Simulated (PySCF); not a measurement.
Gas-phase reaction: H2SiNH + 4 NH3 + i-Si4H10 = 5 H3SiNH2

Computed with PySCF and rigid-rotor harmonic-oscillator thermochemistry at 1 bar. † marks an energy on the PBE0/def2-TZVP geometry and frequencies; other levels use their own. 6-31G* has spherical d functions here. All species are closed-shell singlets. B3LYP is the form with VWN-RPA correlation. H2SiNH, H3SiNH2: computed as isolated molecules; such fragments, hydroxides, amides, oligomers or adducts are transient or little studied in the gas.

r2SCAN/def2-TZVP† gives ΔH°(298 K) = -362 kJ.

Problem. What do LDA/def2-TZVP†, B3LYP/6-31G*, BLYP/def2-TZVP† give?

Solution. LDA/def2-TZVP†: -358 kJ; B3LYP/6-31G*: -363 kJ; BLYP/def2-TZVP†: -339 kJ. For scale, ΔH°(298 K) is -362 kJ at this level, -397 kJ at ωB97M-V/def2-TZVP†, and runs from -468 to -308 kJ over the 17 levels computed.
